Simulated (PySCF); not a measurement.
Gas-phase reaction: Si + 2 SF + 5 H → SiHF2 + 2 H2S

Computed with PySCF and rigid-rotor harmonic-oscillator thermochemistry at 1 bar. † marks an energy on the PBE0/def2-TZVP geometry and frequencies; other levels use their own. MP2 freezes the core. 6-31G* has spherical d functions here. Open shells (unrestricted): Si (multiplicity 3, electronic degeneracy 9), SF (multiplicity 2, electronic degeneracy 4), H (multiplicity 2), SiHF2 (multiplicity 2); the rest are closed-shell singlets. Spin-orbit splitting is ignored; it lowers the true energy and changes the entropy of Si, SF. B3LYP is the form with VWN-RPA correlation. SiHF2: computed as isolated molecules; such fragments, hydroxides, amides, oligomers or adducts are transient or little studied in the gas. MP2 isn't extrapolated to the basis-set limit; its ΔH°(298 K) is -2056.5 kJ in def2-SVP and -2151.8 kJ in def2-TZVPP. The harmonic model lacks anharmonicity and excited electronic states, which grow with temperature; levels with a mode under 35 cm⁻¹ are left out.

| level | ΔE electronic, kJ | ΔH°(298 K), kJ | ΔS°(298 K), J/K | ΔG°(800 K), kJ |
|---|---|---|---|---|
| B3LYP/6-31G* | -2181 | -2100 | -515 | -1671 |
| B3LYP/def2-TZVP† | -2221 | -2141 | -514 | -1712 |
| HF/6-31G* | -1815 | -1725 | -516 | -1294 |
| M06-2X/def2-TZVP† | -2248 | -2167 | -514 | -1739 |
| MP2/def2-SVP† | -2137 | -2057 | -514 | -1628 |
| PBE/def2-TZVP† | -2174 | -2093 | -514 | -1664 |
| PBE0/def2-QZVP† | -2205 | -2125 | -514 | -1696 |
| ωB97X-V/def2-TZVP† | -2239 | -2158 | -514 | -1730 |
ΔH° is lowest at M06-2X/def2-TZVP† and highest at HF/6-31G*. No reference value is set beside these.
